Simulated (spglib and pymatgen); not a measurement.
Dy$_{2}$CoSi$_{2}$: one structure

This cell was written in a non-standard basis with a shifted origin.

```yaml
crystal:
  lattice:
    - [-0.89183, 2.43142, 10.00150]
    - [7.50832, 5.58311, 9.70591]
    - [7.69640, 3.58750, -5.80035]
  atoms:
    - { symbol: Co, position: [0.02803, 0.65631, 0.24703] }
    - { symbol: Co, position: [0.73605, 0.65631, 0.49997] }
    - { symbol: Dy, position: [0.29745, 0.65631, 0.97715] }
    - { symbol: Dy, position: [0.70902, 0.65631, 0.20180] }
    - { symbol: Dy, position: [0.05506, 0.65631, 0.54520] }
    - { symbol: Dy, position: [0.46663, 0.65631, 0.76985] }
    - { symbol: Si, position: [0.29427, 0.65631, 0.43841] }
    - { symbol: Si, position: [0.46981, 0.65631, 0.30859] }
    - { symbol: Si, position: [0.75427, 0.65631, 0.74803] }
    - { symbol: Si, position: [0.00981, 0.65631, 0.99897] }
```

Task: Find the space group, the conventional cell and the occupied Wyckoff positions.

Result: Monoclinic, point group 2/m, Pearson symbol mS20; the primitive cell holds 10 atoms. Sites, in one of the equivalent choices of origin:

Space group C2/m (No. 12); a = 10.331 Å, b = 4.149 Å, c = 10.009 Å, α = 90.00°, β = 119.29°, γ = 90.00°

| atom | site | symmetry | x | y | z |
|---|---|---|---|---|---|
| Dy | 4i | m | 0.1882 | 0.0000 | 0.1037 |
| Dy | 4i | m | 0.0013 | 0.0000 | 0.3283 |
| Co | 4i | m | 0.2725 | 0.0000 | 0.6265 |
| Si | 4i | m | 0.4977 | 0.0000 | 0.1255 |
| Si | 4i | m | 0.3473 | 0.0000 | 0.4351 |

Coordinates from mp-31093 of the Materials Project (computed, not measured). Worked out with spglib and pymatgen to 0.01 Å.
